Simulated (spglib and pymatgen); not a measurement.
The cell below is in an arbitrary setting: basis, origin, orientation and order of atoms are not standard.

```yaml
crystal:
  lattice:
    - [-7.94883, -3.97092, 7.70350]
    - [7.94883, 0.00000, 0.00000]
    - [0.00000, 0.00000, 7.70350]
  atoms:
    - { symbol: Ba, position: [0.40266, 0.27227, 0.55578] }
    - { symbol: Ba, position: [0.40266, 0.77227, 0.55578] }
    - { symbol: Fe, position: [0.90266, 0.52227, 0.33508] }
    - { symbol: Fe, position: [0.90266, 0.52227, 0.79608] }
    - { symbol: Fe, position: [0.90266, 0.02227, 0.31548] }
    - { symbol: Fe, position: [0.90266, 0.02227, 0.77648] }
    - { symbol: O, position: [0.90266, 0.77817, 0.37068] }
    - { symbol: O, position: [0.90266, 0.02227, 0.06668] }
    - { symbol: O, position: [0.40266, 0.02227, 0.24518] }
    - { symbol: O, position: [0.90266, 0.27817, 0.74088] }
    - { symbol: O, position: [0.90266, 0.26637, 0.37068] }
    - { symbol: O, position: [0.40266, 0.52227, 0.86638] }
    - { symbol: O, position: [0.40266, 0.52227, 0.23378] }
    - { symbol: O, position: [0.90266, 0.52227, 0.04488] }
    - { symbol: O, position: [0.90266, 0.76637, 0.74088] }
    - { symbol: O, position: [0.40266, 0.02227, 0.87778] }
    - { symbol: Y, position: [0.40266, 0.27227, 0.05578] }
    - { symbol: Y, position: [0.40266, 0.77227, 0.05578] }
```

What is the symmetry of this crystal? Give space group, standard cell and sites.

Orthorhombic, point group mmm, Pearson symbol oP18; the primitive cell holds 18 atoms. Sites, in one of the equivalent choices of origin:

Space group Pmma (No. 51); a = 7.949 Å, b = 3.971 Å, c = 7.704 Å, α = 90.00°, β = 90.00°, γ = 90.00°

```csv
atom,site,symmetry,x,y,z
Ba,2a,.2/m.,0.0000,0.0000,0.0000
Y,2c,.2/m.,0.0000,0.0000,0.5000
Fe,2f,mm2,0.2500,0.5000,0.7207
Fe,2f,mm2,0.2500,0.5000,0.2597
O,4j,.m.,0.0059,0.5000,0.3149
O,2e,mm2,0.2500,0.0000,0.3106
O,2f,mm2,0.2500,0.5000,0.0109
O,2e,mm2,0.2500,0.0000,0.6780
```

Structure: Materials Project mp-542205, relaxed with DFT. Analysis: spglib and pymatgen, 0.01 Å.
